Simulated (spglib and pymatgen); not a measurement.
**NbNi$_{6}$Mo in Pmm2**

Space group Pmm2 (No. 25); a = 4.214 Å, b = 5.029 Å, c = 4.469 Å, α = β = γ = 90.00°

```tsv
atom	site	symmetry	x	y	z
Nb	1a	mm2	0.0000	0.0000	0.6539
Ni	1b	mm2	0.0000	0.5000	0.6684
Ni	1c	mm2	0.5000	0.0000	0.3190
Ni	2h	m..	0.5000	0.2550	0.8438
Ni	2g	m..	0.0000	0.2563	0.1606
Mo	1d	mm2	0.5000	0.5000	0.3499
```

Problem. Do the factor-group analysis of the Γ-point phonons.

Solution. Point group mm2, 8 atoms in the primitive cell, 24 modes. Γ = 8A1 + 2A2 + 6B1 + 8B2. Acoustic: A1 + B1 + B2. IR active: 7A1 + 5B1 + 7B2. Raman active: 7A1 + 2A2 + 5B1 + 7B2. Silent: none. (Labels as in phonopy's character tables, standard setting.)

Coordinates from mp-1220426 of the Materials Project (computed, not measured). Analysis: spglib and pymatgen, 0.01 Å.
